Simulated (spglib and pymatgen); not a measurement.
**LaNi: a form to analyse**

```
CELL_PARAMETERS angstrom
      1.90498    -5.45214     0.00000
      1.90498     5.45214     0.00000
      0.00000     0.00000     4.36346
ATOMIC_POSITIONS crystal
  La 0.86654 0.13346 0.75000
  La 0.13346 0.86654 0.25000
  Ni 0.57280 0.42720 0.75000
  Ni 0.42720 0.57280 0.25000
```

Task: Give it as an XYZ file.

Result: 
```xyz
4
Lattice="1.9050 -5.4521 0.0000 1.9050 5.4521 0.0000 0.0000 0.0000 4.3635" Properties=species:S:1:pos:R:3 pbc="T T T"
La     1.9050    -3.9969     3.2726
La     1.9050     3.9969     1.0909
Ni     1.9050    -0.7938     3.2726
Ni     1.9050     0.7938     1.0909
```

The structure is the DFT-relaxed one (GGA, GGA+U or r2SCAN) of Materials Project entry mp-1064719. Worked out with spglib and pymatgen to 0.01 Å.
